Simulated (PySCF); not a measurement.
Level of theory: TPSSh-D3(BJ)/def2-TZVP // r2SCAN-D4/def2-SVP in PySCF. All species are isolated molecules in the gas phase. 

Reference species: [W(F)6] (neutral, multiplicity 1).

```
Quantity                                                          Value
------------------------------------------------------------  ---------
charge on the central atom (Mulliken)                            1.73 e
HOMO                                                          -11.63 eV
coordination number                                                   6
mean distance from the central atom to its bonded neighbours    1.848 Å
```

Changed species: [W(F)2(CH3)4] (4 of 6 F replaced by CH3; the reference has 0 of 6 F replaced by CH3).

Task: Give the shifts of the charge on the central atom (Mulliken), HOMO, coordination number and mean distance from the central atom to its bonded neighbours.

Result: the charge on the central atom (Mulliken) falls by 0.56 e, to 1.17 e; the HOMO increases by 4.31 eV, to -7.32 eV; the coordination number is nearly the same; the mean distance from the central atom to its bonded neighbours goes up by 0.216 Å, to 2.064 Å.
